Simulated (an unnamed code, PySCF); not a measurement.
Gas-phase reaction (SMILES): F[SiH](F)F [trifluorosilane] + Cl (HCl) → F[Si](F)(F)Cl + [H][H] (H2); hydrogen chloride cleaves one Si-H bond, a model of a ligand-exchange step.

Geometries: B3LYP-D3(BJ)/def2-TZVP minima from the unnamed code. Correlated levels leave the core frozen unless marked. No spin-orbit coupling. No relativistic terms. Basis-set limits of correlation are two-point, X^-3; Hartree-Fock from the larger set (for Q and 5 zeta extrapolated as (X+1)exp(-9√X)). Thermal terms are rigid-rotor harmonic-oscillator values from B3LYP-D3(BJ) frequencies (unnamed code or PySCF) at 298.15 K and 1 atm. 1 Eh = 627.5095 kcal/mol.

```csv
species,"E, CCSD(T)/CBS(cc-pV(Q+d)Z,cc-pV(5+d)Z) (unnamed code) (Eh)","E, wB97M-V/def2-TZVPD (unnamed code) (Eh)",H - E (Eh)
F[SiH](F)F,-589.26851,-589.89242,0.02314
Cl (HCl),-460.37772,-460.79070,0.01000
F[Si](F)(F)Cl,-1048.49998,-1049.54938,0.01742
[H][H] (H2),-1.17453,-1.16077,0.01336
```

Problem. Work out ΔE and ΔH at 298.15 K at the first level, then ΔH at the second.

Solution. 
1. ΔE = [(-1048.49998) + (-1.17453)] - [(-589.26851) + (-460.37772)] = -0.02828 Eh = -17.7 kcal/mol at CCSD(T)/CBS(cc-pV(Q+d)Z,cc-pV(5+d)Z).
2. The terms H - E add up to -0.00236 Eh, so ΔH = (-0.02828 + (-0.00236))×627.5095 = -19.2 kcal/mol.
3. At wB97M-V/def2-TZVPD the same steps give ΔE = -17.0 and ΔH = -18.4 kcal/mol, a shift of +0.8 from the first level.
4. These values are not checked against measurement here, since the tables used lack a sound gas-phase enthalpy of formation for at least one species.
